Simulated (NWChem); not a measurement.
|  | SMILES | formula | geometry optimised at |
|---|---|---|---|
| A | C[O][Al]([F])[F] | CH3AlF2O | PBE0/def2-SVP |
| B | [Li][OH] | LiOH | PBE0/def2-SVP |
| C | CS[Se]I | CH3ISSe | PBE0/def2-SVP |
| D | [O]([Ga]([F])[F])C | CH3F2GaO | PBE0/def2-SVP |

Q: Rank by vertical ionisation energy (ΔSCF), lowest first, as NWChem gives it at CAM-B3LYP/def2-SVP; def2 core potentials past Kr. Flexible species stand in one conformer each, which need not be the lowest.

A: C (8.76 eV), B (9.05 eV), A (11.26 eV), D (11.62 eV)
